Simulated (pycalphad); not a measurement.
An equivalent pycalphad script:

```python
from pycalphad import Database, equilibrium, calculate, variables as v
import numpy as np
db = Database('COST507.tdb')
comps = ['MG', 'ZN', 'VA']
phases = ['HCP_A3', 'HCP_ZN', 'LAVES_C14', 'LIQUID', 'MG2ZN11', 'MG2ZN3', 'MG7ZN3', 'MGZN', 'MGZN2']
eq = equilibrium(db, comps, phases, {v.X('ZN'): 0.478, v.T: np.arange(1150, 349, -40), v.P: 101325, v.N: 1}, output=['HM', 'SM'])
```

All values are pycalphad results on the COST 507 light-alloy database (1999) (1 atm), not direct measurements. The database dates from 1999; later assessments differ in places, in temperatures and in the compounds included. Phase fractions are per mole of atoms.

Results at three of the temperatures:

```
T = 1030.00 K, P = 101325 Pa, N = 1 mol of atoms
G = -64302 J/mol, H = 23798 J/mol, S = 85.53 J/(mol K)  (SER reference)
chemical potentials (J/mol): Mg -56958, Zn -72321
phase             fraction      x(Mg)      x(Zn)
LIQUID              1.0000     0.5220     0.4780
```

```
T = 910.00 K, P = 101325 Pa, N = 1 mol of atoms
G = -54306 J/mol, H = 19329 J/mol, S = 80.92 J/(mol K)  (SER reference)
chemical potentials (J/mol): Mg -47607, Zn -61622
phase             fraction      x(Mg)      x(Zn)
LIQUID              1.0000     0.5220     0.4780
```

```
T = 710.00 K, P = 101325 Pa, N = 1 mol of atoms
G = -39321 J/mol, H = 7716 J/mol, S = 66.25 J/(mol K)  (SER reference)
chemical potentials (J/mol): Mg -31128, Zn -48268
phase             fraction      x(Mg)      x(Zn)
LIQUID              0.6406     0.6249     0.3751
LAVES_C14           0.3594     0.3386     0.6614
```

Changes of the phase set, refined by bisection:

```json
[
 {"T (K)": "797.6", "phases above": "LIQUID", "phases below": "LAVES_C14 + LIQUID"},
 {"T (K)": "690 ± 4", "phases above": "LAVES_C14 + LIQUID", "phases below": "LIQUID + MG2ZN3"},
 {"T (K)": "620.2", "phases above": "LIQUID + MG2ZN3", "phases below": "LIQUID + MGZN"},
 {"T (K)": "614.1", "phases above": "LIQUID + MGZN", "phases below": "MG7ZN3 + MGZN"},
 {"T (K)": "598.2", "phases above": "MG7ZN3 + MGZN", "phases below": "HCP_A3 + MGZN"}
]
```

Database names, with the compositions (at.%) that they take in these runs: LAVES_C14: Zn 66 Mg 34; MG2ZN3: Zn 60 Mg 40; MGZN: Zn 52 Mg 48. HCP_A3 is hcp.
